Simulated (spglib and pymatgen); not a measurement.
Space group P2₁/c (No. 14); a = 6.813 Å, b = 4.305 Å, c = 13.805 Å, α = 90.00°, β = 113.60°, γ = 90.00°

```json
[
 {"atom": "Cs", "site": "4e", "symmetry": "1", "x": "0.3155", "y": "0.1316", "z": "0.0904"},
 {"atom": "P", "site": "4e", "symmetry": "1", "x": "0.1319", "y": "0.9923", "z": "0.3176"},
 {"atom": "O", "site": "4e", "symmetry": "1", "x": "0.3322", "y": "0.1356", "z": "0.3200"},
 {"atom": "O", "site": "4e", "symmetry": "1", "x": "0.0605", "y": "0.7427", "z": "0.2222"},
 {"atom": "O", "site": "4e", "symmetry": "1", "x": "0.8727", "y": "0.3487", "z": "0.0857"}
]
```

Task: List the strongest reflections for Mo Kα radiation (λ = 0.71073 Å).

Result: Simulated powder pattern, Mo Kα, λ = 0.71073 Å (kinematic, ideal powder, no thermal factors, no anomalous dispersion; the 30 strongest lines at most, above 1 %, up to 2θ = 45°):

| 2θ (°) | I/Imax (%) | hkl |
|---|---|---|
| 10.00 | 26 | (011) |
| 10.86 | 60 | (102) |
| 11.46 | 63 | (012) |
| 11.51 | 58 | (110) |
| 11.85 | 27 | (-1 1 2) |
| 11.90 | 95 | (-1 0 4) |
| 12.04 | 91 | (-2 0 2) |
| 12.64 | 100 | (111) |
| 12.90 | 25 | (004) |
| 13.07 | 25 | (200) |
| 13.25 | 60 | (-1 1 3) |
| 15.42 | 14 | (-2 1 1) |
| 15.93 | 14 | (-2 1 3) |
| 16.03 | 43 | (014) |
| 16.17 | 43 | (210) |
| 16.66 | 22 | (113)+(104) |
| 17.12 | 29 | (-2 1 4) |
| 18.75 | 30 | (015) |
| 19.20 | 14 | (114) |
| 19.28 | 27 | (212)+(021) |
| 19.41 | 14 | (006) |
| 19.95 | 44 | (-1 2 1) |
| 21.36 | 21 | (023) |
| 21.82 | 17 | (204) |
| 23.22 | 15 | (-2 1 7) |
| 24.09 | 16 | (221) |
| 24.17 | 16 | (-1 2 5) |
| 25.08 | 14 | (-2 2 5) |
| 26.36 | 14 | (-3 2 3) |
| 27.53 | 17 | (125) |

Structure: Materials Project mp-1213226, relaxed with DFT. (spglib and pymatgen; tolerance 0.01 Å.)
